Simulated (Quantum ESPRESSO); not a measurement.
**CsNbN2: field gradients at the nuclei**

```yaml
crystal:
  lattice:
    - [0.00000, 4.48116, 4.48116]
    - [4.48116, 0.00000, 4.48116]
    - [4.48116, 4.48116, 0.00000]
  atoms:
    - { symbol: Cs, position: [0.25000, 0.25000, 0.25000] }
    - { symbol: Cs, position: [0.00000, 0.00000, 0.00000] }
    - { symbol: Nb, position: [0.75000, 0.75000, 0.75000] }
    - { symbol: Nb, position: [0.50000, 0.50000, 0.50000] }
    - { symbol: N, position: [0.62500, 0.62500, 0.62500] }
    - { symbol: N, position: [0.12500, 0.62500, 0.62500] }
    - { symbol: N, position: [0.62500, 0.62500, 0.12500] }
    - { symbol: N, position: [0.62500, 0.12500, 0.62500] }
```
Geometry: a computed entry of the Materials Project; it was not checked against measured cells. It is CsNbN2 in Fd-3m; whether this form has been observed was not checked. Stability against distortions was not tested. The run has no spin polarisation.

Convention: |Vzz| is the largest principal value, η_Q = (Vxx − Vyy)/Vzz, |C_Q| = |eQVzz/h|. Cores are frozen. Against all-electron runs on small test molecules, this scheme's |Vzz| missed by under 1 % on N.

Quadrupole moments taken as inputs (sizes, barn, from the tables of PySCF and pymatgen): ¹³³Cs 0.00343, ⁹³Nb 0.32, ¹⁴N 0.0204.

Question: What do the calculations give at each independent site (field gradients by PBE PAW (JTH datasets; density from pw.x of a modified build of Quantum ESPRESSO, gradients reconstructed from it by a script), 25 Ha, k-mesh 5×5×5 through Γ)?

Answer: 
| site | site symmetry | Vzz (10²¹ V/m²) | η_Q | ∣C_Q∣ (MHz) |
|---|---|---|---|---|
| Cs (atoms 1, 2) | -43m | 0 | – | 0 (¹³³Cs) |
| Nb (atoms 3, 4) | -43m | 0 | – | 0 (⁹³Nb) |
| N (atoms 5, 6, 7, 8) | -3m | -2.52 | 0.00 | 1.24 (¹⁴N) |
